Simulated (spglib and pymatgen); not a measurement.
**Tl(NiS)2: one structure**

```cif
data_Ni4S4Tl2
_chemical_formula_sum 'Tl2 Ni4 S4'
_space_group_name_H-M_alt 'I4/mmm'
_space_group_IT_number 139
_space_group_name_Hall '-I 4 2'
_cell_length_a 3.79643
_cell_length_b 3.79643
_cell_length_c 12.69589
_cell_angle_alpha 90.000
_cell_angle_beta 90.000
_cell_angle_gamma 90.000
loop_
_atom_site_label
_atom_site_type_symbol
_atom_site_symmetry_multiplicity
_atom_site_Wyckoff_symbol
_atom_site_fract_x
_atom_site_fract_y
_atom_site_fract_z
_atom_site_occupancy
Tl1 Tl 2 a 0.00000 0.00000 0.00000 1
Ni1 Ni 4 d 0.00000 0.50000 0.25000 1
S1 S 4 e 0.00000 0.00000 0.34470 1
```

Task: Which lines does a powder of this crystal give with Cu Kα radiation (λ = 1.54184 Å)?

Result: Simulated powder pattern, Cu Kα, λ = 1.54184 Å (kinematic, ideal powder, no thermal factors, no anomalous dispersion; the 30 strongest lines at most, above 1 %, up to 2θ = 90°):

```
2θ (°)  I/Imax (%)       hkl
------  ----------  --------
13.95          3.2     (002)
24.47           69     (101)
28.11           38     (004)
31.66          100     (103)
33.38           12     (110)
36.34           92     (112)
42.73          2.7     (006)
42.85           23     (105)
47.92           34     (200)
54.53           18     (211)
55.28           43     (116)
56.21          6.5     (107)
56.49           22     (204)
58.13          6.9     (008)
58.58           34     (213)
66.13          3.3     (206)
66.22           13     (215)
70.11           11     (220)
71.32          8.9     (109)
75.50          3.5     (301)
76.92          5.4     (217)
77.16          8.8     (224)
78.57           11     (208)
78.97          7.4     (303)
79.90          2.3     (310)
81.62           18     (312)
84.40          6.4  (1 1 10)
85.71          1.9     (226)
85.79          3.4     (305)
88.55          4.1  (1 0 11)
```

Coordinates from mp-559492 of the Materials Project (computed, not measured). Analysis: spglib and pymatgen, 0.01 Å.
